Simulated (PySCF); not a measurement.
Gas-phase reaction: 3 GaF + 2 H → GaF3 + 2 GaH

Energies from PySCF (xtb for GFN2), thermal terms from the rigid-rotor harmonic-oscillator model, ideal gas at 1 bar. † marks an energy on the PBE0/def2-TZVP geometry and frequencies; other levels use their own. MP2 and CCSD(T) freeze the core. 6-31G* has spherical d functions here. Open shells (unrestricted): H (multiplicity 2); the rest are closed-shell singlets. GFN2 has no spin-polarisation term. B3LYP is the form with VWN-RPA correlation. Ga: all electrons, no relativistic terms. GaH: computed as isolated molecules; such fragments, hydroxides, amides, oligomers or adducts are transient or little studied in the gas. MP2 isn't extrapolated to the basis-set limit. CCSD(T) isn't extrapolated to the basis-set limit.

| level | ΔH°(298 K), kJ |
|---|---|
| B3LYP/6-31G* | -170 |
| CCSD(T)/def2-TZVPP† | -222 |
| GFN2-xTB | -3 |
| MP2/def2-SVP† | ? |
| MP2/def2-TZVPP† | -196 |
| PBE/def2-SVP | -163 |
| PBE/def2-TZVP† | ? |
| r2SCAN/def2-TZVP† | ? |
| LDA/def2-TZVP† | -209 |
| ωB97X-V/def2-TZVP† | ? |

Question: Some entries are withheld; supply them.

Answer: 
- MP2/def2-SVP†, ΔH°(298 K), kJ: -196
- PBE/def2-TZVP†, ΔH°(298 K), kJ: -153
- r2SCAN/def2-TZVP†, ΔH°(298 K), kJ: -191
- ωB97X-V/def2-TZVP†, ΔH°(298 K), kJ: -201
